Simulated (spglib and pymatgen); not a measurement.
FeNiP$_{6}$: monoclinic, a = 10.9008 Å, b = 7.7268 Å, c = 7.7160 Å, α = 90.00°, β = 134.89°, γ = 90.00°.

Problem. Give the spacings of the planes (-1 2 2) and (-2 1 3) and the angle between them.

Solution. d(-1 2 2) = 2.575 Å, d(-2 1 3) = 2.329 Å, angle between normals 25.2°; both lie in the zone [4 -1 3].

Problem. Give the spacings of the planes (1 1 -1) and (-2 1 1) and the angle between them.

Solution. d(1 1 -1) = 5.460 Å, d(-2 1 1) = 4.454 Å, angle between normals 90.1°; both lie in the zone [213].

Problem. Give the spacings of the planes (320) and (-2 2 3) and the angle between them.

Solution. d(320) = 2.142 Å, d(-2 2 3) = 2.064 Å, angle between normals 58.9°; both lie in the zone [6 -9 10].

Structure: Materials Project mp-1224986, relaxed with DFT. (spglib and pymatgen; tolerance 0.01 Å.)
